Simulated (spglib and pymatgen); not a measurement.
# MnTlCuSe2 in I-4m2

Space group I-4m2 (No. 119); a = b = 4.0246 Å, c = 14.3166 Å, α = β = γ = 90.00°

| atom | site | symmetry | x | y | z |
|---|---|---|---|---|---|
| Mn | 2c | -4m2 | 0.0000 | 0.5000 | 0.2500 |
| Tl | 2a | -4m2 | 0.0000 | 0.0000 | 0.0000 |
| Cu | 2d | -4m2 | 0.5000 | 0.0000 | 0.2500 |
| Se | 4e | 2mm. | 0.0000 | 0.0000 | 0.3585 |

### Question
Expand the sites to the full conventional cell.

### Answer
10 atoms, in fractional coordinates:

```csv
atom,x,y,z
Mn,0.0000,0.5000,0.2500
Mn,0.5000,0.0000,0.7500
Tl,0.0000,0.0000,0.0000
Tl,0.5000,0.5000,0.5000
Cu,0.0000,0.5000,0.7500
Cu,0.5000,0.0000,0.2500
Se,0.0000,0.0000,0.3585
Se,0.0000,0.0000,0.6415
Se,0.5000,0.5000,0.1415
Se,0.5000,0.5000,0.8585
```

Coordinates from mp-1221565 of the Materials Project (computed, not measured). Worked out with spglib and pymatgen to 0.01 Å.
